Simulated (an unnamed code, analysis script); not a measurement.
## EuTiO3: magnetic anisotropy by several levels

Wanted: the easy axis, the anisotropy energy and the orbital moments of EuTiO3, with the cost of each level.

Main program and level: unnamed code; PBEsol with U = 6 eV on Eu f and U = 3 eV on Ti d (ortho-atomic projectors), PAW set soft_1 (files made for PBE).

This account leaves out most program logs.

### Step 1. Starting point

The structure is cubic, space group Pm-3m (No. 221). The conventional cell has a = 3.905 Å, b = 3.905 Å, c = 3.905 Å, α = 90.00°, β = 90.00°, γ = 90.00°. Nearest to Eu lie 12 O at 2.76 Å. Nearest to Ti lie 6 O at 1.95 Å. O has 2 Ti at 1.95 Å and 4 Eu at 2.76 Å nearest. Farther neighbours and most contacts between anions are not listed.

Coordinates:

```cif
data_structure
_symmetry_space_group_name_H-M 'P 1'
_symmetry_Int_Tables_number 1
_cell_length_a 3.9050
_cell_length_b 3.9050
_cell_length_c 3.9050
_cell_angle_alpha 90.000
_cell_angle_beta 90.000
_cell_angle_gamma 90.000
_cell_volume 59.55
loop_
_atom_site_label
_atom_site_type_symbol
_atom_site_fract_x
_atom_site_fract_y
_atom_site_fract_z
_atom_site_occupancy
Eu1 Eu 0.00000 0.00000 0.00000 1
Ti2 Ti 0.50000 0.50000 0.50000 1
O3 O 0.50000 0.50000 0.00000 1
O4 O 0.00000 0.50000 0.50000 1
O5 O 0.50000 0.00000 0.50000 1
```

The cell of this run holds 5 atoms, 2 of them with a starting moment; values «a cell» refer to the cell of the run in question.

### Step 2. Collinear start 1: ferro ++

The order that a run ends on hangs on its start, so several orders are typed, some in doubled cells, and the lowest is carried on. The program's own search can turn an unstable start over.

The input, input.yaml:

```yaml
crystal:
  lattice:
    - [3.905, 0.0, 0.0]
    - [0.0, 3.905, 0.0]
    - [0.0, 0.0, 3.905]
  atoms:
    - { symbol: Eu, position: [0.0, 0.0, 0.0], spin: 7.0 }
    - { symbol: Ti, position: [0.5, 0.5, 0.5], spin: 1.0 }
    - { symbol: O, position: [0.5, 0.5, 0.0] }
    - { symbol: O, position: [0.0, 0.5, 0.5] }
    - { symbol: O, position: [0.5, 0.0, 0.5] }
magnetization:
  spin_polarized: true
kpoints:
  mp_grid: { grid: [8, 8, 8] }
hamiltonian:
  xc: pbesol
  hubbard:
    projectors: ortho-atomic
    sites:
      - { species: Eu, l: f, u_eff: 6.0 }
      - { species: Ti, l: d, u_eff: 3.0 }
  pseudopotentials: { kind: paw, paw: { folder: soft_1 }, xc_functional: pbe }
scf:
  occupations: { method: fermi_dirac, width: 0.05 }
  max_iter: 120
  convergence: { dr2_threshold: 1.0e-08 }
output:
  write_density: true
  write_potential: true
  elf: true
  volumetric_format: npy
```

Launch:

```console
dft run input.yaml --threads 2 --pin off --max-ram 5632MiB --backend cpu --events-out ev --progress --plain --runs-dir out
```

Run time: 8.4 s. Hardware: 2 threads of Arm Neoverse V2, shared host; peak memory 0.49 GiB.

It ends ferromagnetic, with 6.82 μB on the largest site.

### Step 3. Collinear start 2: antiferro q=(1/2,1/2,1/2) +-+-

A self-consistent run from these starting moments shows which magnetic state they lead to.

input.yaml, the sections that differ from step 2:

```yaml
crystal:
  lattice:
    - [7.81, 0.0, 0.0]
    - [3.905, 3.905, 0.0]
    - [3.905, 0.0, 3.905]
  atoms:
    - { symbol: Eu, position: [0.0, 0.0, 0.0], spin: 7.0 }
    - { symbol: Eu, position: [0.5, 0.0, 0.0], spin: -7.0 }
    - { symbol: Ti, position: [0.75, 0.5, 0.5], spin: 1.0 }
    - { symbol: Ti, position: [0.25, 0.5, 0.5], spin: -1.0 }
    - { symbol: O, position: [0.0, 0.5, 0.0] }
    - { symbol: O, position: [0.5, 0.5, 0.0] }
    - { symbol: O, position: [0.5, 0.5, 0.5] }
    - { symbol: O, position: [0.0, 0.5, 0.5] }
    - { symbol: O, position: [0.0, 0.0, 0.5] }
    - { symbol: O, position: [0.5, 0.0, 0.5] }
kpoints:
  mp_grid: { grid: [4, 8, 8] }
# magnetization, hamiltonian, scf: as in step 2
# output: removed
```

Run time: 15 s. Hardware: 2 threads; peak memory 0.59 GiB; 30 s of CPU time.

It ends antiferromagnetic, with 6.82 μB on the largest site.

### Step 4. Collinear start 3: antiferro q=(0,1/2,1/2) +-+-

This run holds the same structure in another cell (a 7.810 → 3.905 Å, b 5.523 → 7.810 Å, α 60.0 → 45.0°, β 45.0 → 90.0°, γ 45.0 → 90.0°).

input.yaml, the sections that differ from step 3:

```yaml
crystal:
  lattice:
    - [3.905, 0.0, 0.0]
    - [0.0, 7.81, 0.0]
    - [0.0, 3.905, 3.905]
  atoms:
    - { symbol: Eu, position: [0.0, 0.0, 0.0], spin: 7.0 }
    - { symbol: Eu, position: [0.0, 0.5, 0.0], spin: -7.0 }
    - { symbol: Ti, position: [0.5, 0.0, 0.5], spin: 1.0 }
    - { symbol: Ti, position: [0.5, 0.5, 0.5], spin: -1.0 }
    - { symbol: O, position: [0.5, 0.25, 0.0] }
    - { symbol: O, position: [0.5, 0.75, 0.0] }
    - { symbol: O, position: [0.0, 0.0, 0.5] }
    - { symbol: O, position: [0.0, 0.5, 0.5] }
    - { symbol: O, position: [0.5, 0.75, 0.5] }
    - { symbol: O, position: [0.5, 0.25, 0.5] }
kpoints:
  mp_grid: { grid: [8, 4, 8] }
# magnetization, hamiltonian, scf: as in step 3
```

Elapsed: 36 s, on 2 threads; peak memory 1.1 GiB; 71 s of CPU time.

It ends antiferromagnetic, with 6.82 μB on the largest site.

### Step 5. Collinear start 4: antiferro q=(0,0,1/2) +-+-

This run holds the same structure in another cell (b 7.810 → 3.905 Å, c 5.523 → 7.810 Å, α 45.0 → 90.0°).

input.yaml, the sections that differ from step 4:

```yaml
crystal:
  lattice:
    - [3.905, 0.0, 0.0]
    - [0.0, 3.905, 0.0]
    - [0.0, 0.0, 7.81]
  atoms:
    - { symbol: Eu, position: [0.0, 0.0, 0.0], spin: 7.0 }
    - { symbol: Eu, position: [0.0, 0.0, 0.5], spin: -7.0 }
    - { symbol: Ti, position: [0.5, 0.5, 0.25], spin: 1.0 }
    - { symbol: Ti, position: [0.5, 0.5, 0.75], spin: -1.0 }
    - { symbol: O, position: [0.5, 0.5, 0.0] }
    - { symbol: O, position: [0.5, 0.5, 0.5] }
    - { symbol: O, position: [0.0, 0.5, 0.25] }
    - { symbol: O, position: [0.0, 0.5, 0.75] }
    - { symbol: O, position: [0.5, 0.0, 0.25] }
    - { symbol: O, position: [0.5, 0.0, 0.75] }
kpoints:
  mp_grid: { grid: [8, 8, 4] }
# magnetization, hamiltonian, scf: as in step 4
```

The job ended after 37 s (2 threads; peak memory 0.8 GiB).

It ends antiferromagnetic, with 6.82 μB on the largest site.

### Step 6. Which start is lowest

| typed order | atoms | final state | energy (meV/atom) | largest moment (μB) |
| --- | --- | --- | --- | --- |
| ferro ++ | 5 | ferromagnetic | 0.00 | 6.82 |
| antiferro q=(1/2,1/2,1/2) +-+- | 10 | antiferromagnetic | 0.40 | 6.82 |
| antiferro q=(0,1/2,1/2) +-+- | 10 | antiferromagnetic | 0.63 | 6.82 |
| antiferro q=(0,0,1/2) +-+- | 10 | antiferromagnetic | 0.48 | 6.82 |

The session goes on from the lowest state with moments found, typed ferro ++.

Spin moment in the atom's sphere by atom:

| atom | spin moment in the atom's sphere (μB) |
| --- | --- |
| Eu1 | 6.82 |
| Ti2 | 0.03 |
| O3 | -0.02 |
| O4 | -0.02 |
| O5 | -0.02 |

Tables count atoms from 1; parts of the log count from 0.

The folder named start holds the saved collinear state.

### Step 7. Moments along [001], mesh 5×5×5

Spin–orbit coupling ties the moments to the lattice. One self-consistent run is made for each direction, alike in all else, and the energies are subtracted.

The input, input.yaml:

```yaml
crystal:
  lattice:
    - [3.905, 0.0, 0.0]
    - [0.0, 3.905, 0.0]
    - [0.0, 0.0, 3.905]
  atoms:
    - { symbol: Eu, position: [0.0, 0.0, 0.0], spin: 6.82, spin_axis: [0.0, 0.0, 1.0] }
    - { symbol: Ti, position: [0.5, 0.5, 0.5] }
    - { symbol: O, position: [0.5, 0.5, 0.0] }
    - { symbol: O, position: [0.0, 0.5, 0.5] }
    - { symbol: O, position: [0.5, 0.0, 0.5] }
kpoints:
  mp_grid: { grid: [5, 5, 5] }
hamiltonian:
  xc: pbesol
  hubbard:
    projectors: ortho-atomic
    sites:
      - { species: Eu, l: f, u_eff: 6.0 }
      - { species: Ti, l: d, u_eff: 3.0 }
  pseudopotentials: { kind: paw_fr, paw: { folder: soft_1 }, xc_functional: pbe }
scf:
  occupations: { method: fermi_dirac, width: 0.05 }
  max_iter: 120
  convergence: { dr2_threshold: 1.0e-08 }
basis:
  ecutwfc: 420.0
magnetization:
  noncollinear: true
  spin_orbit: true
output:
  hubbard: { sites: [{ species: Eu, l: f }, { species: Ti, l: d }] }
  write_density: true
  write_potential: true
  elf: true
  volumetric_format: npy
```

It took 35 s on 2 threads; peak memory 0.68 GiB.

It ends ferromagnetic, with 6.77 μB on the largest site. The orbital moment of Eu no. 1 has a size of 0.0036 μB.

Orbital moment of the d or f shell by atom:

| atom | x (μB) | y (μB) | z (μB) | size |
| --- | --- | --- | --- | --- |
| Eu1 | 0.0000 | 0.0000 | -0.0036 | 0.0036 |
| Ti2 | 0.0000 | 0.0000 | 0.0058 | 0.0058 |

### Step 8. Moments along [110], mesh 5×5×5

Edit input.yaml of step 7 so:

```diff
@@ -6,3 +6,3 @@
   atoms:
-    - { symbol: Eu, position: [0.0, 0.0, 0.0], spin: 6.82, spin_axis: [0.0, 0.0, 1.0] }
+    - { symbol: Eu, position: [0.0, 0.0, 0.0], spin: 6.82, spin_axis: [0.707107, 0.707107, 0.0] }
     - { symbol: Ti, position: [0.5, 0.5, 0.5] }
@@ -32,5 +32 @@
   hubbard: { sites: [{ species: Eu, l: f }, { species: Ti, l: d }] }
-  write_density: true
-  write_potential: true
-  elf: true
-  volumetric_format: npy
```

It took 48 s on 2 threads; peak memory 0.74 GiB.

It ends ferromagnetic, with 6.77 μB on the largest site. The orbital moment of Eu no. 1 has a size of 0.0046 μB.

### Step 9. Moments along [111], mesh 5×5×5

Edit input.yaml of step 8 so:

```diff
@@ -6,3 +6,3 @@
   atoms:
-    - { symbol: Eu, position: [0.0, 0.0, 0.0], spin: 6.82, spin_axis: [0.707107, 0.707107, 0.0] }
+    - { symbol: Eu, position: [0.0, 0.0, 0.0], spin: 6.82, spin_axis: [0.57735, 0.57735, 0.57735] }
     - { symbol: Ti, position: [0.5, 0.5, 0.5] }
```

Elapsed: 36 s, on 2 threads; peak memory 0.69 GiB.

It ends ferromagnetic, with 6.77 μB on the largest site. The orbital moment of Eu no. 1 has a size of 0.0049 μB.

### Step 10. Moments along [001], mesh 7×7×7

The anisotropy is a small difference of large sums over k, so the mesh is changed to 7×7×7.

Edit input.yaml of step 9 so:

```diff
@@ -6,3 +6,3 @@
   atoms:
-    - { symbol: Eu, position: [0.0, 0.0, 0.0], spin: 6.82, spin_axis: [0.57735, 0.57735, 0.57735] }
+    - { symbol: Eu, position: [0.0, 0.0, 0.0], spin: 6.82, spin_axis: [0.0, 0.0, 1.0] }
     - { symbol: Ti, position: [0.5, 0.5, 0.5] }
@@ -12,3 +12,3 @@
 kpoints:
-  mp_grid: { grid: [5, 5, 5] }
+  mp_grid: { grid: [7, 7, 7] }
 hamiltonian:
```

Elapsed: 69 s, on 2 threads; peak memory 0.83 GiB; 2.3 min of CPU time.

It ends ferromagnetic, with 6.77 μB on the largest site. The orbital moment of Eu no. 1 has a size of 0.0032 μB.

### Step 11. Force theorem on 7×7×7

The force theorem adds spin–orbit coupling to the states of one collinear run, with charge and longitudinal magnetisation frozen, and gives all directions at once.

The input, input.yaml:

```yaml
crystal:
  lattice:
    - [3.905, 0.0, 0.0]
    - [0.0, 3.905, 0.0]
    - [0.0, 0.0, 3.905]
  atoms:
    - { symbol: Eu, position: [0.0, 0.0, 0.0], spin: 6.82 }
    - { symbol: Ti, position: [0.5, 0.5, 0.5] }
    - { symbol: O, position: [0.5, 0.5, 0.0] }
    - { symbol: O, position: [0.0, 0.5, 0.5] }
    - { symbol: O, position: [0.5, 0.0, 0.5] }
magnetization:
  spin_polarized: true
kpoints:
  mp_grid: { grid: [7, 7, 7] }
hamiltonian:
  xc: pbesol
  hubbard:
    projectors: ortho-atomic
    sites:
      - { species: Eu, l: f, u_eff: 6.0 }
      - { species: Ti, l: d, u_eff: 3.0 }
  pseudopotentials: { kind: paw, paw: { folder: soft_1 }, xc_functional: pbe }
scf:
  occupations: { method: fermi_dirac, width: 0.05 }
  max_iter: 120
  convergence: { dr2_threshold: 1.0e-08 }
basis:
  ecutwfc: 420.0
output:
  eigenstates:
    nscf_kmesh: { grid: [7, 7, 7] }
    top_band: c45
    magnetocrystalline_anisotropy:
      directions:
        - [0.0, 0.0, 1.0]
        - [0.707107, 0.707107, 0.0]
        - [0.57735, 0.57735, 0.57735]
checkpoint:
  read: start
```

Wall time 47 s (2 threads); peak memory 0.44 GiB.

magnetocrystalline_anisotropy.tsv:

```text
# direction_x	direction_y	direction_z	energy_mev	energy_tetrahedra_mev	beyond_first_order_mev	atom_0_mev	atom_1_mev	atom_2_mev	atom_3_mev	atom_4_mev	spread_mev	spread_tetrahedra_mev	orbital_0_along_direction_mub	orbital_1_along_direction_mub	orbital_2_along_direction_mub	orbital_3_along_direction_mub	orbital_4_along_direction_mub
# format = dft-magnetocrystalline-anisotropy/3
# nscf_kmesh_grid = 7 7 7
# nscf_kmesh_shift = 0 0 0
# n_bands = 69
# occupation_method = fermi_dirac
# smearing_width_ev = 0.05
# xc_rung = gga
# a1_ang = 3.905 0 0
# a2_ang = 0 3.905 0
# a3_ang = 0 0 3.905
# atom = 0 Eu 0 0 0
# atom = 1 Ti 0.5 0.5 0.5
# atom = 2 O 0.5 0.5 0
# atom = 3 O 0 0.5 0.5
# atom = 4 O 0.5 0 0.5
# kernel_functional = own
# kernel_scale = 1.01833
# goldstone_residual = 0.0134983
# bands_end_over_fermi_ev = 33.2799
# easy_direction_run = 2
# easy_direction_tetrahedra = 2
0	0	1	0	0	0.0961796	0	0	0	0	0	0	0	-0.010449	0.0046443	-7.16516e-05	-0.000143714	-0.000143714
0.707107	0.707107	0	-0.0262303	-0.0244837	0.0976384	-0.0428118	0.00109313	-0.00084588	0.00041194	0.00041194	0.10861	0.110082	-0.011143	0.00478982	-0.000146506	-0.000108155	-0.000108155
0.57735	0.57735	0.57735	-0.0351156	-0.0324013	0.0979795	-0.0573956	0.00143859	-0.000563349	0.000269159	0.000269159	0.0765378	0.0772223	-0.0113832	0.00483627	-0.000121198	-0.000121198	-0.000121198
```

The spin–orbit runs not shown (2) differ from those above in the direction alone.

### Step 12. Another try

A test of how the program answers to a changed input.

The input, input.yaml:

```yaml
crystal:
  lattice:
    - [3.905, 0.0, 0.0]
    - [0.0, 3.905, 0.0]
    - [0.0, 0.0, 3.905]
  atoms:
    - { symbol: Eu, position: [0.0, 0.0, 0.0], spin: 6.82, spin_axis: [0.0, 0.0, 1.0] }
    - { symbol: Ti, position: [0.5, 0.5, 0.5] }
    - { symbol: O, position: [0.5, 0.5, 0.0] }
    - { symbol: O, position: [0.0, 0.5, 0.5] }
    - { symbol: O, position: [0.5, 0.0, 0.5] }
kpoints:
  mp_grid: { grid: [5, 5, 5] }
hamiltonian:
  xc: pbesol
  hubbard:
    projectors: ortho-atomic
    sites:
      - { species: Eu, l: f, u_eff: 6.0 }
      - { species: Ti, l: d, u_eff: 3.0 }
  pseudopotentials: { kind: paw_fr, paw: { folder: soft_1 }, xc_functional: pbe }
scf:
  occupations: { method: fermi_dirac, width: 0.05 }
  max_iter: 60
  convergence: { dr2_threshold: 1.0e-08 }
basis:
  ecutwfc: 420.0
magnetization:
  noncollinear: true
  spin_orbit: true
  spin_polarized: true
output:
  hubbard: { sites: [{ species: Eu, l: f }, { species: Ti, l: d }] }
```

Launch:

```console
dft run input.yaml --threads 4 --pin off --max-ram 11264MiB --backend cpu --events-out ev --progress --plain --runs-dir out
```

Elapsed: 0.01 s, on 4 threads; peak memory 0.031 GiB.

The run ended with an error.

The program's message: “Error: inconsistent input (magnetization.noncollinear, magnetization.spin_polarized): are mutually exclusive — non-collinear runs carry the full vector magnetisation; drop spin_polarized”

The change that led to it: magnetization.

### Step 13. The ladder

Directions (Cartesian, up to a sign that does not matter): [001] = (0, 0, 1); [110] = (0.707, 0.707, 0); [111] = (0.577, 0.577, 0.577).

Energies by direction:

| method | basis | mesh | smearing (eV) | E [001] (meV/cell) | E [110] (meV/cell) | E [111] (meV/cell) | cost of the runs that converged (core minutes) |
| --- | --- | --- | --- | --- | --- | --- | --- |
| self-consistent | PAW set soft_1 | 5x5x5 | 0.05 | 0 | -0.0333 | -0.0448 | 3.908 |
| self-consistent | PAW set soft_1 | 7x7x7 | 0.05 | 0 | -0.0291 | -0.039 | 8.26 |
| force theorem | PAW set soft_1 | 7x7x7 | 0.05 | 0 | -0.0262 | -0.0351 | 1.537 |

Atoms are numbered from 1 in the order of the input (the log counts from 0); those that repeat these sizes, with either sign, are left out. Spin and orbital moments of the d and f shells:

| method | basis | mesh | direction | atom | shell spin along it (μB) | orbital moment along it (μB) |
| --- | --- | --- | --- | --- | --- | --- |
| self-consistent | PAW set soft_1 | 5x5x5 | [001] | Eu no. 1 | 6.884 | -0.0036 |
| self-consistent | PAW set soft_1 | 5x5x5 | [001] | Ti no. 2 | 0.0542 | 0.0058 |
| self-consistent | PAW set soft_1 | 5x5x5 | [110] | Eu no. 1 | 6.884 | -0.0046 |
| self-consistent | PAW set soft_1 | 5x5x5 | [110] | Ti no. 2 | 0.0543 | 0.006 |
| self-consistent | PAW set soft_1 | 5x5x5 | [111] | Eu no. 1 | 6.884 | -0.0049 |
| self-consistent | PAW set soft_1 | 5x5x5 | [111] | Ti no. 2 | 0.0544 | 0.0061 |
| self-consistent | PAW set soft_1 | 7x7x7 | [001] | Eu no. 1 | 6.884 | -0.0032 |
| self-consistent | PAW set soft_1 | 7x7x7 | [001] | Ti no. 2 | 0.0543 | 0.0057 |
| self-consistent | PAW set soft_1 | 7x7x7 | [110] | Eu no. 1 | 6.884 | -0.004 |
| self-consistent | PAW set soft_1 | 7x7x7 | [110] | Ti no. 2 | 0.0544 | 0.0059 |
| self-consistent | PAW set soft_1 | 7x7x7 | [111] | Eu no. 1 | 6.884 | -0.0042 |
| self-consistent | PAW set soft_1 | 7x7x7 | [111] | Ti no. 2 | 0.0544 | 0.006 |

### Step 14. Results

```
easy direction among those tried, spin–orbit part        : [111]
hardest less easiest direction, mesh 7x7x7               : 0.039 meV a cell of 5 atoms
orbital moment of Eu no. 1 along its axis, moments [111] : -0.0042 μB
```

The easy direction among those tried is [111], by 0.039 meV a cell against the hardest one tried, on the mesh 7x7x7. All levels agree on the spin–orbit part's easy direction. E([110]) − E([001]) runs from -0.0333 to -0.0262 meV over the levels, while their cost spans 1.5 to 8.3 core minutes. On the mesh 7x7x7 the force theorem gives 0.0351 meV for E([001]) − E([111]) where self-consistent runs give 0.039, at 0.19 times their cost. These are free energies at a smearing of 0.05 eV; extrapolated to zero smearing, E([001]) − E([111]) on the finest mesh is 0.0272 meV in place of 0.0390. The program marks its force-theorem result as in doubt. Under a U each direction can settle in its own orbital filling, and a small difference of fillings would enter these energies unseen. Only a few collinear orders of small cells were compared at the start, and the real order can be another. Magnetic dipole terms are not in these energies. Point dipoles of the size of the site spins, for a spherical sample, add under 0.002 meV.

[Logs and program files are shortened in this print: banners, set-up blocks, solver, clock and traceback lines can be left out without a mark of their own.]

[Logs are printed without paths, hosts, clocks, repeated set-up lines and the standing remarks that a program may print on its own settings, such as how far it seeks lower states.]

[Hosts, paths, dates, database ids (printed as entryN), source tags and the programs' standing remarks are cut or masked in the printed files.]
